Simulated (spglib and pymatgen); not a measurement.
# Zr$_{9}$Re$_{4}$O$_{3}$: one structure

Space group P6₃/mmc (No. 194); a = b = 8.5117 Å, c = 8.6045 Å, α = β = 90.00°, γ = 120.00°

```csv
atom,site,symmetry,x,y,z
Zr,6h,mm2,0.0943,0.5471,0.2500
Zr,12k,.m.,0.4046,0.2023,0.0604
Re,6h,mm2,0.1075,0.2150,0.2500
Re,2a,-3m.,0.0000,0.0000,0.0000
O,6g,.2/m.,0.5000,0.5000,0.5000
```

Primitive lattice vectors (Å):
```
 8.5117   0.0000   0.0000
-4.2558   7.3713   0.0000
 0.0000   0.0000   8.6045
```

**Question.** Give the reciprocal lattice vectors (with 2π) and the volume of the Brillouin zone.

**Answer.** rows in 1/Å:
```
0.7382  0.4262  0.0000
0.0000  0.8524  0.0000
0.0000  0.0000  0.7302
```

Zone volume 0.4595 Å⁻³.

**Question.** How many irreducible k-points remain of a Γ-centred 4×4×4 mesh, with time reversal?

**Answer.** 12 of 64.

The structure is the DFT-relaxed one (GGA, GGA+U or r2SCAN) of Materials Project entry mp-1207437. (spglib and pymatgen; tolerance 0.01 Å.)
